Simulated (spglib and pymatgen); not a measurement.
**Zn(BH4)2 structure problem**

This cell was written in a non-standard basis with a shifted origin.

```xyz
22
Lattice="5.8514 0.8232 4.9741 0.0742 -7.6233 -1.2401 6.0448 -2.7631 -1.8640" Properties=species:S:1:pos:R:3 pbc="T T T"
B      7.8664    -7.1353     3.0968
B      5.3008    -7.9602     0.8367
B      4.6256    -5.6058    -1.7357
B      4.9486    -2.2075    -0.8887
H      1.4660    -1.4660    -0.5168
H      4.0894    -0.7128     1.7870
H      9.7978    -4.0487     2.5581
H      2.4632    -7.7251    -0.7534
H      4.0702    -5.7754    -0.6748
H      5.7627    -5.2352    -1.4387
H      5.8638    -2.8927    -0.4941
H      5.7485    -1.3009     2.5878
H      6.0135    -7.5606    -0.0550
H      4.0091    -2.3468    -0.1400
H     10.3441    -1.6142     2.9638
H      5.5053    -8.7036    -2.2516
H      8.6485    -7.2261     2.1788
H     10.6836    -5.7675     2.5271
H      7.1085    -6.2201     2.8715
H      5.0944    -6.9702     1.5408
Zn     5.5516    -0.1224     4.3664
Zn     4.2410    -7.8389    -1.2263
```

Task: Determine the space group and list the independent atoms.

Result: Tetragonal, point group 422, Pearson symbol tI44; the primitive cell holds 22 atoms. Sites, in one of the equivalent choices of origin:

Space group I4₁22 (No. 98); a = 6.903 Å, b = 6.903 Å, c = 11.972 Å, α = 90.00°, β = 90.00°, γ = 90.00°

```tsv
atom	site	symmetry	x	y	z
Zn	4a	2.22	0.0000	0.0000	0.0000
B	8f	.2.	0.0608	0.7500	0.1250
H	16g	1	0.0504	0.2506	0.0444
H	16g	1	0.1629	0.6096	0.1114
```

The structure is the DFT-relaxed one (GGA, GGA+U or r2SCAN) of Materials Project entry mp-1191586. By spglib and pymatgen, symprec 0.01 Å.
